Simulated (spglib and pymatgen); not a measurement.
```cif
data_Dy2Fe4Ge4
_chemical_formula_sum 'Dy2 Fe4 Ge4'
_space_group_name_H-M_alt 'I4/mmm'
_space_group_IT_number 139
_space_group_name_Hall '-I 4 2'
_cell_length_a 3.90955
_cell_length_b 3.90955
_cell_length_c 10.84658
_cell_angle_alpha 90.000
_cell_angle_beta 90.000
_cell_angle_gamma 90.000
loop_
_atom_site_label
_atom_site_type_symbol
_atom_site_symmetry_multiplicity
_atom_site_Wyckoff_symbol
_atom_site_fract_x
_atom_site_fract_y
_atom_site_fract_z
_atom_site_occupancy
Dy1 Dy 2 a 0.00000 0.00000 0.00000 1
Fe1 Fe 4 d 0.00000 0.50000 0.25000 1
Ge1 Ge 4 e 0.00000 0.00000 0.38583 1
```

Q: Decompose the zone-centre vibrations into irreducible representations and say which are IR or Raman active.

A: Point group 4/mmm, 5 atoms in the primitive cell, 15 modes. Γ = A1g + B1g + 2Eg + 3A2u + 3Eu. Acoustic: A2u + Eu. IR active: 2A2u + 2Eu. Raman active: A1g + B1g + 2Eg. Silent: none. (Labels as in phonopy's character tables, standard setting.)

Q: Can this crystal be polar, piezoelectric or chiral, and how many independent tensor components has it?

A: 
```
Quantity                                                                               Result
------------------------  -------------------------------------------------------------------
Point group                                                                             4/mmm
Centre of inversion                                                                       yes
Chiral (Sohncke) group                                                                     no
Spontaneous polarisation                                                            forbidden
Dielectric tensor                                       2 independent; non-zero ε11, ε22, ε33
Piezoelectric tensor                                                                 all zero
Elastic tensor            6 independent; non-zero C11, C12, C13, C22, C23, C33, C44, C55, C66
```

(Cartesian frame: a along x, b in the xy plane; Voigt indices.)

Structure: Materials Project mp-21426, relaxed with DFT. (spglib and pymatgen; tolerance 0.01 Å.)
